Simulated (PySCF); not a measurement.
Gas-phase reaction: AlH + C3H8 ⇌ Al(CH3)3

Method: PySCF energies plus ideal-gas RRHO corrections (1 bar). † marks an energy on the PBE0/def2-TZVP geometry and frequencies. MP2 and CCSD(T) freeze the core. All species are closed-shell singlets. MP2 isn't extrapolated to the basis-set limit. CCSD(T) isn't extrapolated to the basis-set limit.

PBE0/def2-SVP† gives ΔH°(298 K) = -196 kJ.

Problem. What do CCSD(T)/def2-SVP†, LDA/def2-TZVP†, MP2/def2-SVP† give?

Solution. CCSD(T)/def2-SVP†: -162 kJ; LDA/def2-TZVP†: -222 kJ; MP2/def2-SVP†: -187 kJ. For scale, ΔH°(298 K) is -196 kJ at this level, -204 kJ at ωB97M-V/def2-TZVP†, and runs from -231 to -146 kJ over the 18 levels computed.
